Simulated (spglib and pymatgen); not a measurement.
# Cs$_{2}$KInCl$_{6}$ in Fm-3m

```cif
data_Cl24Cs8In4K4
_chemical_formula_sum 'K4 Cs8 In4 Cl24'
_space_group_name_H-M_alt 'Fm-3m'
_space_group_IT_number 225
_space_group_name_Hall '-F 4 2 3'
_cell_length_a 11.15625
_cell_length_b 11.15625
_cell_length_c 11.15625
_cell_angle_alpha 90.000
_cell_angle_beta 90.000
_cell_angle_gamma 90.000
loop_
_atom_site_label
_atom_site_type_symbol
_atom_site_symmetry_multiplicity
_atom_site_Wyckoff_symbol
_atom_site_fract_x
_atom_site_fract_y
_atom_site_fract_z
_atom_site_occupancy
K1 K 4 b 0.50000 0.50000 0.50000 1
Cs1 Cs 8 c 0.25000 0.25000 0.25000 1
In1 In 4 a 0.00000 0.00000 0.00000 1
Cl1 Cl 24 e 0.00000 0.00000 0.22857 1
```

### Question
Do the factor-group analysis of the Γ-point phonons.

### Answer
Point group m-3m, 10 atoms in the primitive cell, 30 modes. Γ = A1g + Eg + T1g + 2T2g + 5T1u + T2u. Acoustic: T1u. IR active: 4T1u. Raman active: A1g + Eg + 2T2g. Silent: T1g + T2u. (Labels as in phonopy's character tables, standard setting.)

Coordinates from mp-1112759 of the Materials Project (computed, not measured). Worked out with spglib and pymatgen to 0.01 Å.
